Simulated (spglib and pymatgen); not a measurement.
Space group R-3m, hexagonal axes (No. 166); a = b = 8.454 Å, c = 12.285 Å, α = β = 90.00°, γ = 120.00°

| atom | site | symmetry | x | y | z |
|---|---|---|---|---|---|
| Nd | 6c | 3m | 0.0000 | 0.0000 | 0.3513 |
| Ga | 6c | 3m | 0.0000 | 0.0000 | 0.1069 |
| Co | 9d | .2/m | 0.5000 | 0.5000 | 0.5000 |
| Co | 18f | .2 | 0.0000 | 0.2863 | 0.0000 |
| Co | 18h | .m | 0.5006 | 0.0012 | 0.1514 |

What layers does a cut along (001) meet, and what is the surface unit cell?

Surface mesh 8.454 Å × 8.454 Å, angle 120.0°, area 61.89 Å². The stacking repeats (up to a lateral shift) every 4.095 Å. Layers (atoms within 0.1 Å grouped), per mesh:

```
layer  height (Å)  atoms  gap to next (Å)
-----  ----------  -----  ---------------
1            0.00     Nd             0.22
2            0.22    Co6             0.22
3            0.44     Nd             1.09
4            1.53     Ga             0.55
5            2.08    Co3             0.19
6            2.27    Co3             0.19
7            2.46    Co3             0.55
8            3.00     Ga             1.09
```

Coordinates from mp-1190065 of the Materials Project (computed, not measured). By spglib and pymatgen, symprec 0.01 Å.
